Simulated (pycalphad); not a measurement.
CALPHAD calculation (pycalphad, COST 507 light-alloy database (1999)), 1 atm. These are 1990s assessments: newer ones move some temperatures and phases. Kinetics are ignored, which matters at the lower temperatures.

Molar enthalpy of Cu-0.43Fe (at.%) in equilibrium (SER reference):

```tsv
T (K)	H (kJ/mol)	phases
2050	64.56	LIQUID
1975	62.21	LIQUID
1900	59.85	LIQUID
1825	57.49	LIQUID
1750	55.13	LIQUID
1675	52.77	LIQUID
1600	50.42	LIQUID
1525	48.06	LIQUID
1450	45.71	LIQUID
1375	43.35	LIQUID
1300	27.87	FCC_A1
1225	25.65	FCC_A1
1150	23.46	FCC_A1
1075	21.28	FCC_A1
1000	19.13	FCC_A1
925	16.92	FCC_A1 + BCC_A2
850	14.71	FCC_A1 + BCC_A2
775	12.57	FCC_A1 + BCC_A2
700	10.49	FCC_A1 + BCC_A2
625	8.45	FCC_A1 + BCC_A2
550	6.45	FCC_A1 + BCC_A2
```

Cooling from 1375 K to 1300 K, across the freezing range, releases 15.5 kJ/mol, or 244 J/g. The slope is 31 J/(mol K) in the liquid and 30 J/(mol K) just below the solidus, where it includes any heat of precipitation. Liquidus 1360 K, solidus 1359 K. Changes were sought between steps of 75 K, so a narrower field can be missed.

FCC_A1 is fcc; BCC_A2 is bcc.
